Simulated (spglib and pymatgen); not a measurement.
A powder of Mn₃Ga is hexagonal.

Simulated powder pattern, Co Kα, λ = 1.79026 Å (kinematic, ideal powder, no thermal factors, no anomalous dispersion; the 18 strongest lines at most, above 1 %, up to 2θ = 90°):

```csv
2θ (°),I/Imax (%)
34.13,3.7
47.41,25
50.63,28
54.18,100
64.26,1.3
71.88,14
86.07,1.2
88.27,16
```

### Question
Index the lines and give the lattice centring and cell parameters.

### Answer
Centring P, a = 5.142 Å, b = 5.142 Å, c = 4.186 Å, α = 90.00°, β = 90.00°, γ = 120.00°. Lines: 34.13° (1 0 -1 1), 47.41° (2 0 -2 0), 50.63° (0002), 54.18° (2 0 -2 1), 64.26° (2 1 -3 0), 71.88° (2 0 -2 2), 86.07° (2 1 -3 2), 88.27° (2 2 -4 0). The structure behind the pattern has space group P6₃/mmc (No. 194); the lines alone need not fix it.

The structure is the DFT-relaxed one (GGA, GGA+U or r2SCAN) of Materials Project entry mp-1078584. Worked out with spglib and pymatgen to 0.01 Å.
